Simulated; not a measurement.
**Short convergence ladders for PbO (P4mm, 4 atoms in the cell)**

```xyz
4
Lattice="3.9919 0.0000 0.0000 0.0000 3.9919 0.0000 0.0000 0.0000 5.0351" Properties=species:S:1:pos:R:3 pbc="T T T"
Pb     1.9960     0.0000     3.9018
Pb     0.0000     1.9960     1.1832
O      1.9960     1.9960     0.0000
O      0.0000     0.0000     0.0000
```

Base method: PBE (plane waves, PAW).

Base settings: basis.ecutwfc = 30.9 Ry; kpoints.mp_grid.grid = 6 6 5; hamiltonian.xc = pbe; hamiltonian.pseudopotentials = {kind: paw} (the program's default PAW files); scf.occupations.method = fermi_dirac; scf.occupations.width = 0.0015 Ry.

The count of work is k-points × plane waves × bands × iterations; it is no time. Core times come from one kind of shared machine, to one figure; runs under 30 s give none.

**The cutoff for other potential files**

Level: DFT, PBE, plane waves, norm-conserving files (source: dft).

In this ladder: hamiltonian.pseudopotentials = {kind: nc, source: dft}.

The second cell is the first with its lattice scaled by 0.98.

The mesh stays at the base's, so the ladder's end is converged at best in this setting alone.

The first pressure column holds the program's estimate of the finite-basis (Pulay) stress, which hides part of the cutoff error; the other is without it.

Only quantities that move along the ladder and can be compared are tabulated.

```csv
basis.ecutwfc,free energy less the last step's (meV/atom),energy of the compressed cell less the first (meV/atom),pressure (GPa),pressure without the Pulay estimate (GPa),largest difference of a force vector from the last step's (eV/Å),count of work / last,core time / last (rough)
41.2 Ry,2929.77,83.77,7.61,-59.01,0.400,0.13,–
50 Ry,1141.86,61.69,5.82,-29.34,0.113,0.16,–
63.9 Ry,169.97,61.66,5.26,-3.88,0.014,0.21,–
77.5 Ry,12.72,61.57,5.28,4.08,0.001,0.28,0.3
91.1 Ry,0.65,61.45,5.27,5.25,0.000,0.36,0.3
109.5 Ry,0.36,61.45,5.27,5.26,0.000,0.47,0.5
136.7 Ry,0.18,61.45,5.28,5.27,0.000,0.65,0.6
182.3 Ry,0.00,61.45,5.28,5.27,0.000,1.0,1
```

Coarsest basis.ecutwfc that holds the free energy within 2 meV/atom of the last step, with all finer ones: 91.1 Ry, at 0.36 of the last step's count of work and about 0.3 of the last step's time; the step before is off by 13 meV/atom.

Coarsest basis.ecutwfc that holds the pressure without the Pulay estimate within 0.2 GPa of the last step, with all finer ones: 91.1 Ry, at 0.36 of the last step's count of work and about 0.3 of the last step's time; the step before is off by 1.2 GPa.

Coarsest basis.ecutwfc that holds the energy of the compressed cell less the first within 1 meV/atom of the last step, with all finer ones: 50 Ry, at 0.16 of the last step's count of work; the step before is off by 22 meV/atom.

The energy difference between the two cells stays within 1 meV/atom of the last step's from 50 Ry on, the total only from 91.1 Ry on: much of the error is common to both cells and cancels.

At the lowest cutoff the pressure without the Pulay estimate lies 64.3 GPa under the last step's, the usual sign of Pulay stress in an incomplete plane-wave basis.

**The relaxed cell against the cutoff**

On PbO (P4/nmm, 4 atoms in the cell): atoms on their sites.

In this ladder: relax = cell and atoms.

The mesh stays at the base's, so the ladder's end is converged at best in this setting alone.

Only quantities that move along the ladder and can be compared are tabulated.

| basis.ecutwfc | relaxed volume (Å³/atom) | relaxation steps |
|---|---|---|
| 15.4 Ry | 20.963 | 98 |
| 21.7 Ry | 23.348 | 105 |
| 26.1 Ry | 23.005 | 32 |
| 30.9 Ry | 23.038 | 15 |
| 37.1 Ry | 23.087 | 10 |
| 46.3 Ry | 23.085 | 8 |
| 61.7 Ry | 23.105 | 8 |

Coarsest basis.ecutwfc that holds the relaxed volume within 0.116 Å³/atom of the last step, with all finer ones: 26.1 Ry; the step before is off by 0.24 Å³/atom.

At the lowest cutoff the cell relaxes to a volume 9.3 % smaller than at the highest. The program relaxes on a stress corrected for the finite basis.

On the base run: the starting cell has typed, rounded lattice constants, without a prior relaxation at this level. Its lattice was rescaled by up to half a per cent. One atom was moved a little off its site on purpose.

Left out of this page: 1 run of the series failed or unconverged.

Keys are those of the program.
